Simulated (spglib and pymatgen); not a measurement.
Space group I4/mmm (No. 139); a = 4.8838 Å, b = 4.8838 Å, c = 16.9641 Å, α = 90.00°, β = 90.00°, γ = 90.00°

```
atom  site  symmetry       x       y       z
----  ----  --------  ------  ------  ------
Eu      4c      mmm.  0.0000  0.5000  0.0000
Eu      4e       4mm  0.0000  0.0000  0.1682
Sb      4e       4mm  0.0000  0.0000  0.3622
O       2a     4/mmm  0.0000  0.0000  0.0000
```

### Question
With the formal charges Eu +2, Sb -3, O -2, give the electrostatic site potentials and the Ewald energy per formula unit.

### Answer
Ewald energy -150.44 eV per Eu4Sb2O (-14515 kJ/mol). Potentials: Eu (4c) -15.52 V, Eu (4e) -15.82 V, Sb (4e) 21.43 V, O (2a) 23.47 V (zero of potential: the cell average). This is the point-charge term alone, without repulsion, polarisation or covalency.

Structure: Materials Project mp-1078192, relaxed with DFT. Analysis: spglib and pymatgen, 0.01 Å.
